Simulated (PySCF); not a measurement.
Gas-phase reaction: 3 H₃SiN(CH₃)₂ + 3 CH₃SiH₂ → N + 3 C₃H₈ + 2 trisilylamine

Energies from PySCF, thermal terms from the rigid-rotor harmonic-oscillator model, ideal gas at 1 bar. † marks an energy on the PBE0/def2-TZVP geometry and frequencies. MP2 freezes the core. Open shells (unrestricted): CH₃SiH₂ (multiplicity 2), N (multiplicity 4); the rest are closed-shell singlets. B3LYP is the form with VWN-RPA correlation. CH₃SiH₂: computed as isolated molecules; such fragments, hydroxides, amides, oligomers or adducts are transient or little studied in the gas. MP2 isn't extrapolated to the basis-set limit.

```
level              ΔH°(298 K), kJ
-----------------  --------------
B3LYP/def2-TZVP†                ?
HF/def2-TZVP†                -522
M06-2X/def2-TZVP†            -330
MP2/def2-TZVPP†              -371
LDA/def2-TZVP†                  ?
```

### Question
Some entries are withheld; supply them.

### Answer

- B3LYP/def2-TZVP†, ΔH°(298 K), kJ: -301
- LDA/def2-TZVP†, ΔH°(298 K), kJ: -191
